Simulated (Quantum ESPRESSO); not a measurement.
Habitual settings against a tight run: ScZn (P1, 2 atoms in the cell)

Self-consistent single point.

```
CELL_PARAMETERS angstrom
      3.33402     0.00000     0.00000
      0.00000     3.33402     0.00000
      0.00000     0.00000     3.33402
ATOMIC_POSITIONS crystal
  Sc 0.99928 0.00140 0.99485
  Zn 0.50072 0.49860 0.50514
```

Method of the run: PBEsol, GBRV 1.5 ultrasoft (PBESOL) pseudopotentials (plane waves; Quantum ESPRESSO).

Base settings: ecutwfc = 50 Ry; ecutrho = 400 Ry; occupations = smearing; smearing = methfessel-paxton; degauss = 0.0073499 Ry; potentials = {Sc: sc_pbesol_v1.uspp.F.UPF, Zn: zn_pbesol_v1.uspp.F.UPF}; K_POINTS = automatic 9 9 9 0 0 0; conv_thr = 1e-10 Ry.

Tight run (finer mesh or higher cutoff; not a proven limit): ecutwfc: 50 Ry → 70 Ry; ecutrho: 400 Ry → 560 Ry; conv_thr: 1e-10 Ry → 7.3e-11 Ry; K_POINTS: automatic 9 9 9 0 0 0 → automatic 13 13 13 0 0 0. It gave Fermi level (on the code's own zero) 11.58 eV; pressure -2.51 GPa; largest force (vector length) 0.129 eV/Å.

Quick runs, as changes from the base:
- A: the base itself
- B: ecutwfc: 50 Ry → 30 Ry; ecutrho: 400 Ry → 240 Ry; degauss: 0.0073499 Ry → 0.0099958 Ry; pseudopotentials: {Sc: sc_pbesol_v1.uspp.F.UPF, Zn: zn_pbesol_v1.uspp.F.UPF} → {Sc: sc_lda_v1.uspp.F.UPF, Zn: zn_lda_v1.uspp.F.UPF}; K_POINTS: automatic 9 9 9 0 0 0 → automatic 1 1 1 0 0 0 [LDA (PZ)]
- C: ecutwfc: 50 Ry → 25 Ry; ecutrho: 400 Ry → 200 Ry; conv_thr: 1e-10 Ry → 7.3e-06 Ry; K_POINTS: automatic 9 9 9 0 0 0 → automatic 4 4 4 1 1 1
- D: ecutwfc: 50 Ry → 25 Ry; ecutrho: 400 Ry → 200 Ry; conv_thr: 1e-10 Ry → 7.3e-06 Ry; K_POINTS: automatic 9 9 9 0 0 0 → automatic 2 2 2 0 0 0
- E: ecutwfc: 50 Ry → 40 Ry; ecutrho: 400 Ry → 320 Ry; degauss: 0.0073499 Ry → 0.0099958 Ry; K_POINTS: automatic 9 9 9 0 0 0 → automatic 6 6 6 0 0 0
- F: ecutwfc: 50 Ry → 35 Ry; ecutrho: 400 Ry → 280 Ry; conv_thr: 1e-10 Ry → 7.3e-05 Ry; K_POINTS: automatic 9 9 9 0 0 0 → automatic 4 4 4 0 0 0

Energies are extrapolated to zero smearing width, which holds to low order in the width alone (under cold and Methfessel-Paxton smearing the free energy itself is taken).

Dashes: energy of B, another energy zero; pressure of C, D, F, not trusted under this conv_thr with d or f elements.

† marks runs with another functional, U, potentials or spin treatment: their distance from the tight run is not a convergence error alone.

The count of work is k-points × plane waves × bands × iterations; it is no time. 

The starting cell comes from a database of computed structures (which also holds hypothetical and non-ambient phases and stackings), without a prior relaxation at this level. Its atoms were displaced at random from the sites of space group no. 221.

| run | energy less tight (meV/atom) | pressure less tight (GPa) | largest miss in a force vector (eV/Å) | count of work / tight |
|---|---|---|---|---|
| A | 7.7 | -0.13 | 0.002 | 0.20 |
| B† | – | -32.00 | 0.422 | 0.00035 |
| C | 2785.7 | – | 0.005 | 0.0037 |
| D | 3045.8 | – | 0.161 | 0.0011 |
| E | 11.7 | 0.05 | 0.004 | 0.044 |
| F | 114.1 | – | 0.005 | 0.0059 |

Among the runs at the tight run's level, the energy misses run from 7.7 to 3045.8 meV/atom.
